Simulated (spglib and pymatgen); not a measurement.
**TbOF: a form to analyse**

Given:

```yaml
crystal:
  lattice:
    - [1.90547, 1.10012, 6.32570]
    - [-1.90547, 1.10012, 6.32570]
    - [0.00000, -2.20025, 6.32570]
  atoms:
    - { symbol: Tb, position: [0.74156, 0.74156, 0.74156] }
    - { symbol: Tb, position: [0.25844, 0.25844, 0.25844] }
    - { symbol: O, position: [0.62144, 0.62144, 0.62144] }
    - { symbol: O, position: [0.37856, 0.37856, 0.37856] }
    - { symbol: F, position: [0.13035, 0.13035, 0.13035] }
    - { symbol: F, position: [0.86965, 0.86965, 0.86965] }
```

Problem. Reduce this cell to its standard setting and name the space group.

Solution. Trigonal, point group -3m, Pearson symbol hR6; the primitive cell holds 6 atoms. Sites, in one of the equivalent choices of origin:

Space group R-3m, hexagonal axes (No. 166); a = b = 3.8109 Å, c = 18.9771 Å, α = β = 90.00°, γ = 120.00°

```
atom  site  symmetry       x       y       z
----  ----  --------  ------  ------  ------
Tb      6c        3m  0.0000  0.0000  0.2584
O       6c        3m  0.0000  0.0000  0.3786
F       6c        3m  0.0000  0.0000  0.1304
```

Structure: Materials Project mp-14093, relaxed with DFT. (spglib and pymatgen; tolerance 0.01 Å.)
